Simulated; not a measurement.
Complexes named by SMILES, class: weakly bound pairs (under 3 kcal/mol). Minima from B3LYP-D3(BJ)/def2-TZVP or GFN2-xTB; rigid monomers, counterpoise; PBE, r2SCAN and the hybrid carry no dispersion term, wB97M-V holds VV10.

Differences count from MP2/CBS(aug-cc-pV(D+d)Z, aug-cc-pV(T+d)Z) + ΔCCSD(T)/aug-cc-pV(D+d)Z; MP2/CBS(aug-cc-pVDZ, aug-cc-pVTZ) + ΔCCSD(T)/aug-cc-pVDZ; MP2/CBS(aug-cc-pVTZ, aug-cc-pVQZ) + ΔCCSD(T)/aug-cc-pVDZ; MP2/CBS(def2-TZVPPD, def2-QZVPPD) + ΔCCSD(T)/def2-TZVPPD, levels with limits of their own (frozen cores; CBS by X⁻³).

Codes: unnamed code, PySCF.

How rows were picked: at random from our runs on main-group systems up to Kr with small T1, no raised doubt and a triple-zeta or limit CCSD(T) value.

The interaction energy (kcal/mol):

| system | comparison level |
|---|---|
| [GeH4] ··· CN #1 | -1.33 |
| C#C[SiH3] ··· O | -3.00 |
| [CH3][GeH3] ··· O | -1.94 |
| [C-]#[NH+] ··· O=C=O | -2.95 |
| [SiH4] ··· NC=O #0 | -2.85 |
| C ··· [SiH3]Cl #1 | -1.07 |
| C ··· [SiH3]Cl #0 | -1.07 |
| Cl ··· [GeH4] #1 | -0.98 |

**Question.** How does PBE/def2-TZVPPD fare on these: sign and size of its difference for each, and how do r2SCAN/def2-TZVPPD, B3LYP/def2-TZVPPD, wB97M-V/def2-TZVPPD, B3LYP/6-31G*, B3LYP/6-31G* (no counterpoise) compare on average?

**Answer.** PBE less the value above: [SiH4] ··· NC=O #0 1.25; [GeH4] ··· CN #1 1.03; C ··· [SiH3]Cl #1 0.90; C ··· [SiH3]Cl #0 0.89; [CH3][GeH3] ··· O 0.73; C#C[SiH3] ··· O 0.65; [C-]#[NH+] ··· O=C=O 0.47; Cl ··· [GeH4] #1 0.18 kcal/mol. PBE lies above in 8 of 8; its largest difference is 1.25 kcal/mol ([SiH4] ··· NC=O #0), its smallest 0.18 kcal/mol (Cl ··· [GeH4] #1). Over these rows, PBE/def2-TZVPPD: mean signed 0.762, mean absolute 0.762, median absolute 0.814; r2SCAN/def2-TZVPPD: mean signed 0.315, mean absolute 0.367, median absolute 0.408; B3LYP/def2-TZVPPD: mean signed 1.530, mean absolute 1.530, median absolute 1.655; wB97M-V/def2-TZVPPD: mean signed -0.022, mean absolute 0.122, median absolute 0.085; B3LYP/6-31G*: mean signed 1.584, mean absolute 1.584, median absolute 1.674; B3LYP/6-31G* (no counterpoise): mean signed -0.013, mean absolute 1.034, median absolute 1.001 kcal/mol.

Row by row, each level less the value above:

```tsv
system	r2SCAN/def2-TZVPPD	B3LYP/def2-TZVPPD	wB97M-V/def2-TZVPPD	B3LYP/6-31G*	B3LYP/6-31G* (no counterpoise)
[SiH4] ··· NC=O #0	0.53	2.02	-0.09	2.55	0.22
[GeH4] ··· CN #1	0.36	2.08	-0.06	2.30	0.70
C ··· [SiH3]Cl #1	0.56	1.66	0.08	1.67	1.31
C ··· [SiH3]Cl #0	0.56	1.65	0.08	1.67	1.31
[CH3][GeH3] ··· O	0.07	1.58	-0.13	1.72	-1.62
C#C[SiH3] ··· O	-0.21	1.68	-0.29	1.46	-2.02
[C-]#[NH+] ··· O=C=O	0.45	0.61	0.16	0.31	-0.56
Cl ··· [GeH4] #1	0.20	0.95	0.08	0.98	0.56
```
